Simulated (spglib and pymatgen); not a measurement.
Space group Amm2 (No. 38); a = 5.2357 Å, b = 7.0242 Å, c = 11.4027 Å, α = β = γ = 90.00°

| atom | site | symmetry | x | y | z |
|---|---|---|---|---|---|
| La | 2b | mm2 | 0.5000 | 0.5000 | 0.0994 |
| Y | 2a | mm2 | 0.0000 | 0.0000 | 0.9020 |
| Mg | 4d | m.. | 0.0000 | 0.2251 | 0.1599 |
| Mg | 2a | mm2 | 0.0000 | 0.0000 | 0.4139 |
| Mg | 4e | m.. | 0.5000 | 0.2285 | 0.3417 |
| Mg | 2b | mm2 | 0.5000 | 0.5000 | 0.5815 |

Question: List all atoms of the conventional cell.

Answer: 16 atoms, in fractional coordinates:

| atom | x | y | z |
|---|---|---|---|
| La | 0.5000 | 0.0000 | 0.5994 |
| La | 0.5000 | 0.5000 | 0.0994 |
| Y | 0.0000 | 0.0000 | 0.9020 |
| Y | 0.0000 | 0.5000 | 0.4020 |
| Mg | 0.0000 | 0.2251 | 0.1599 |
| Mg | 0.0000 | 0.2749 | 0.6599 |
| Mg | 0.0000 | 0.7251 | 0.6599 |
| Mg | 0.0000 | 0.7749 | 0.1599 |
| Mg | 0.0000 | 0.0000 | 0.4139 |
| Mg | 0.0000 | 0.5000 | 0.9139 |
| Mg | 0.5000 | 0.2285 | 0.3417 |
| Mg | 0.5000 | 0.2715 | 0.8417 |
| Mg | 0.5000 | 0.7285 | 0.8417 |
| Mg | 0.5000 | 0.7715 | 0.3417 |
| Mg | 0.5000 | 0.0000 | 0.0815 |
| Mg | 0.5000 | 0.5000 | 0.5815 |

Structure: Materials Project mp-1022924, relaxed with DFT. Worked out with spglib and pymatgen to 0.01 Å.
